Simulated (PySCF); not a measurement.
Gas-phase reaction: 4 SiH3I + c-Si3H6 = SiI4 + 6 SiH3

Method: PySCF energies (xtb for GFN2) plus ideal-gas RRHO corrections (1 bar). † marks an energy on the PBE0/def2-TZVP geometry and frequencies; other levels use their own. CCSD(T) freezes the core. Open shells (unrestricted): SiH3 (multiplicity 2); the rest are closed-shell singlets. GFN2 has no spin-polarisation term. I: scalar-relativistic def2 core potential, no spin-orbit coupling. c-Si3H6: computed as isolated molecules; such fragments, hydroxides, amides, oligomers or adducts are transient or little studied in the gas. CCSD(T) isn't extrapolated to the basis-set limit. The harmonic model lacks anharmonicity and excited electronic states, which grow with temperature; levels with a mode under 35 cm⁻¹ are left out. Soft modes under 120 cm⁻¹ make the harmonic entropy rough for SiI4.

ΔH° and ΔS° at 298 K: BLYP/def2-TZVP† 755 kJ, 325 J/K; CCSD(T)/def2-SVP† 761 kJ, 325 J/K; GFN2-xTB 892 kJ, 325 J/K.

Question: With the heat capacities included, give log10 K (1 bar) at 500, 1000, 1200, 1600, 2000 K from BLYP/def2-TZVP†, CCSD(T)/def2-SVP†, GFN2-xTB.

Answer: 
```tsv
T (K)	BLYP/def2-TZVP†	CCSD(T)/def2-SVP†	GFN2-xTB
500	-61.9	-62.4	-76.1
1000	-22.6	-22.9	-29.7
1200	-16.1	-16.3	-22.1
1600	-8.1	-8.3	-12.6
2000	-3.4	-3.5	-7.0
```
